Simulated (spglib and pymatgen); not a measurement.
KTiBr3 in P6₃

Space group P6₃ (No. 173); a = b = 13.400 Å, c = 5.929 Å, α = β = 90.00°, γ = 120.00°

```tsv
atom	site	symmetry	x	y	z
K	6c	1	0.6433	0.0009	0.0217
Ti	2b	3..	0.6667	0.3333	0.3022
Ti	2b	3..	0.3333	0.6667	0.2411
Ti	2a	3..	0.0000	0.0000	0.0172
Br	6c	1	0.1620	0.4941	0.0208
Br	6c	1	0.5043	0.1719	0.0224
Br	6c	1	0.0951	0.1914	0.2674
```

In the conventional cell, repeated periodically, the Ti atom at (0.3333, 0.6667, 0.2411) of the first cell is removed; no atom relaxes.

### Question
What space group results, and how do the sites split?

### Answer
Trigonal, point group 3 (order 3, from 6), Pearson symbol hP29. Geometry alone; nothing is said of energy. Sites in one of the equivalent settings:

Space group P3 (No. 143); a = 13.3998 Å, b = 13.3998 Å, c = 5.9289 Å, α = 90.00°, β = 90.00°, γ = 120.00°

```tsv
atom	site	symmetry	x	y	z
K	3d	1	0.6433	0.0009	0.0217
K	3d	1	0.0009	0.3576	0.5217
Ti	1c	3..	0.6667	0.3333	0.3022
Ti	1b	3..	0.3333	0.6667	0.8022
Ti	1c	3..	0.6667	0.3333	0.7411
Ti	1a	3..	0.0000	0.0000	0.5172
Ti	1a	3..	0.0000	0.0000	0.0172
Br	3d	1	0.4941	0.3321	0.5208
Br	3d	1	0.1620	0.4941	0.0208
Br	3d	1	0.3324	0.5043	0.5224
Br	3d	1	0.5043	0.1719	0.0224
Br	3d	1	0.0951	0.1914	0.2674
Br	3d	1	0.1913	0.0963	0.7674
```

Structure: Materials Project mp-567718, relaxed with DFT. By spglib and pymatgen, symprec 0.01 Å.
